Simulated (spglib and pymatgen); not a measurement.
Y$_{3}$(SiNi$_{3}$)$_{2}$ in Im-3m

```cif
data_Ni24Si8Y12
_chemical_formula_sum 'Y12 Si8 Ni24'
_space_group_name_H-M_alt 'Im-3m'
_space_group_IT_number 229
_space_group_name_Hall '-I 4 2 3'
_cell_length_a 8.77979
_cell_length_b 8.77979
_cell_length_c 8.77979
_cell_angle_alpha 90.000
_cell_angle_beta 90.000
_cell_angle_gamma 90.000
loop_
_atom_site_label
_atom_site_type_symbol
_atom_site_symmetry_multiplicity
_atom_site_Wyckoff_symbol
_atom_site_fract_x
_atom_site_fract_y
_atom_site_fract_z
_atom_site_occupancy
Y1 Y 12 e 0.00000 0.00000 0.28550 1
Si1 Si 8 c 0.25000 0.25000 0.25000 1
Ni1 Ni 24 h 0.00000 0.33016 0.33016 1
```

**Question.** Decompose the zone-centre vibrations into irreducible representations and say which are IR or Raman active.

**Answer.** Point group m-3m, 22 atoms in the primitive cell, 66 modes. Γ = 2A1g + A2g + 3Eg + 3T1g + 3T2g + 2A2u + 2Eu + 7T1u + 4T2u. Acoustic: T1u. IR active: 6T1u. Raman active: 2A1g + 3Eg + 3T2g. Silent: A2g + 3T1g + 2A2u + 2Eu + 4T2u. (Labels as in phonopy's character tables, standard setting.)

Structure: Materials Project mp-1207795, relaxed with DFT. Worked out with spglib and pymatgen to 0.01 Å.
